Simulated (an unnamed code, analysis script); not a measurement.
**Integrating the holding field of Fe**

Runs at fixed total moment give both an energy and the field that holds the moment. Check by hand that one is the integral of the other for Fe, and predict a withheld energy.

Program: the unnamed code. Level of theory: PBE, PAW set soft_1. Results are calculated unless marked as measured.

The database entry behind the starting cell differs from later determinations by our own check (an axis about 0.7 % long against later determinations), so it need not match the best structure at ambient conditions.

**1. The structure**

The structure is cubic, space group Im-3m (No. 229). The conventional cell has a = 2.886 Å, b = 2.886 Å, c = 2.886 Å, α = 90.00°, β = 90.00°, γ = 90.00°. Fe has 8 Fe at 2.50 Å nearest.

**2. One of the runs**

The input, input.yaml:

```yaml
crystal:
  lattice:
    - [-1.443, 1.443, 1.443]
    - [1.443, -1.443, 1.443]
    - [1.443, 1.443, -1.443]
  atoms:
    - { symbol: Fe, position: [0.0, 0.0, 0.0], spin: 0.326 }
magnetization:
  spin_polarized: true
  initial_magnetization: 0.326
  spin_locking: { lock_magnetization: hard }
kpoints:
  mp_grid: { grid: [19, 19, 19] }
hamiltonian:
  xc: pbe
  pseudopotentials: { kind: paw, paw: { folder: soft_1 } }
scf:
  occupations: { method: fermi_dirac, width: 0.05 }
  max_iter: 120
  convergence: { dr2_threshold: 1.0e-08 }
  lower_state_search: "off"
basis:
  ecutwfc: 420.0
```

Run with:

```
$ dft run input.yaml --threads 1 --pin off --max-ram 2560MiB --backend cpu --events-out ev --progress --plain --runs-dir out
```

Numbers of over 12 decimals in the logs are rounded to 6 here.

The log of the run:

```text
Engine: dft, x86_64-unknown-linux-gnu
Pseudopotentials: kind: paw
Pseudopotential: Fe, paw, valence charge 16, recommended cutoff 420 eV (normal), soft_1/Fe.paw
Functional definition: PBE
  parameter kappa = 0.804
  parameter beta = 0.066725
  exchange = pbe_x(kappa = kappa, mu = beta*pi^2/3)
  correlation = pbe_c(beta = beta)
Crystal: 1 atoms, lattice volume = 12.019 Å³
[...]
E_nonlocal   = 287.230547
  E_hartree    = 896.549582
  E_xc         = -110.181660
  E_vxc        = -141.517371  (∫ρ·V_xc dr)
  E_paw        = -1379.966647  (= ΣΔE_a)
  E_vpaw       = -322.552518  (= ΣTr[D̂ρ^β])
  E_aug_tail   = -0.001033  (compensation charges beyond the density's cutoff)
  E_ewald      = -2324.209962
  E_smearing   = -0.033613  (= −TS)
  E_closure    = 0.000000  (closes the sum)
  Σ components = -4479.909472   (vs F -4479.909472, Δ=0.00e0)
[key lines of the parts left out:]
SCF converged after 9 iterations
Magnetization: 0.3260 μB (8.1630 up, 7.8370 down)
Free energy (F): -4479.909472 eV
Fermi energy:    17.249239 (↑ 17.082216, ↓ 17.416261) eV
```

Wall time 11 s (1 thread of Intel Xeon at 2.50GHz (Skylake/Cascade Lake), shared host); peak memory 0.3 GiB.

**3. The table**

The runs differ in the fixed total moment M alone. Energies count from a run without spin. The field is B = (E_F↑ − E_F↓)/2μB.

| M (μB a cell) | E (meV a cell) | B (T) |
| --- | --- | --- |
| 0.326 | -27.67 | -2885 |
| 0.651 | -106.66 | -5389 |
| 0.977 | ? | -6606 |
| 1.302 | -345.75 | -6363 |
| 1.628 | -460.45 | -5744 |
| 1.954 | -552.66 | -3572 |
| 2.279 | -587.79 | 306 |
| 2.605 | -557.76 | 3790 |
| 2.93 | -413.14 | 11751 |

Wanted: E at M = 0.977 μB.

**4. The relation**

Moving δN electrons from the down to the up channel costs (E_F↑ − E_F↓) δN and raises M by 2 μB δN, so dE/dM = (E_F↑ − E_F↓)/2μB = B, and one tesla is 0.05788 meV per μB. Between neighbours the trapezoid rule gives ΔE ≈ ½ (B₁ + B₂) ΔM × 0.05788:

| from M | to M | ΔE by the rule (meV) | ΔE of the runs (meV) |
| --- | --- | --- | --- |
| 0.326 | 0.651 | -77.83 | -78.99 |
| 0.651 | 0.977 | -113.17 | ? |
| 0.977 | 1.302 | -121.99 | ? |
| 1.302 | 1.628 | -114.23 | -114.70 |
| 1.628 | 1.954 | -87.90 | -92.21 |
| 1.954 | 2.279 | -30.72 | -35.13 |
| 2.279 | 2.605 | 38.65 | 30.03 |
| 2.605 | 2.93 | 146.18 | 144.63 |

So E(0.977) ≈ -106.66 + ½ × (-5389 + -6606) × 0.326 × 0.05788 = -219.8 meV.

**5. Where the field vanishes**

B changes sign from negative to positive between 1.954 and 2.279 μB, a minimum of E. Linear interpolation puts B = 0 at M = 1.954 + 3572 × 0.325 / 3878 = 2.25 μB.

**6. Results**

| Property | Result |
| --- | --- |
| predicted energy | -220 meV |
| computed energy | -223 meV |
| moment at B = 0, by hand and by a free run | 2.25 and 2.25 μB |

The rule predicts -219.8 meV, and the run gave -222.6 meV; the trapezoid rule takes B as linear between the points. A free run settled at 2.25 μB, against 2.25 μB by hand. Only parallel starts were used; spin–orbit coupling and spin fluctuations are left out. Energies are free energies at a smearing of 0.05 eV, and with partly filled levels differences shift, at times strongly, as the smearing goes to zero. In doubt: the program's search for lower states was switched off, so a lower magnetic state than those reached may exist.

[Logs and program files are shortened in this print: banners, set-up blocks, solver, clock and traceback lines can be left out without a mark of their own.]

[Logs are printed without paths, hosts, clocks, repeated set-up lines and the standing remarks that a program may print on its own settings, such as how far it seeks lower states.]

[Hosts, paths, dates, database ids (printed as entryN), source tags and the programs' standing remarks are cut or masked in the printed files.]
